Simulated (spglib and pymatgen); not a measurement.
Space group Fm-3m (No. 225); a = b = c = 10.492 Å, α = β = γ = 90.00°

| atom | site | symmetry | x | y | z |
|---|---|---|---|---|---|
| Ta | 4a | m-3m | 0.0000 | 0.0000 | 0.0000 |
| Ta | 8c | -43m | 0.2500 | 0.2500 | 0.2500 |
| Ni | 32f | .3m | 0.3843 | 0.3843 | 0.3843 |
| Ni | 48h | m.m2 | 0.0000 | 0.1718 | 0.1718 |
| B | 24e | 4m.m | 0.0000 | 0.0000 | 0.2673 |

**Question.** How many optical modes are there at Γ, of which symmetry, and which show in IR and Raman spectra?

**Answer.** Point group m-3m, 29 atoms in the primitive cell, 87 modes. Γ = 3A1g + A2g + 4Eg + 4T1g + 6T2g + 2A2u + 2Eu + 9T1u + 4T2u. Acoustic: T1u. IR active: 8T1u. Raman active: 3A1g + 4Eg + 6T2g. Silent: A2g + 4T1g + 2A2u + 2Eu + 4T2u. (Labels as in phonopy's character tables, standard setting.)

Coordinates from mp-1194177 of the Materials Project (computed, not measured). (spglib and pymatgen; tolerance 0.01 Å.)
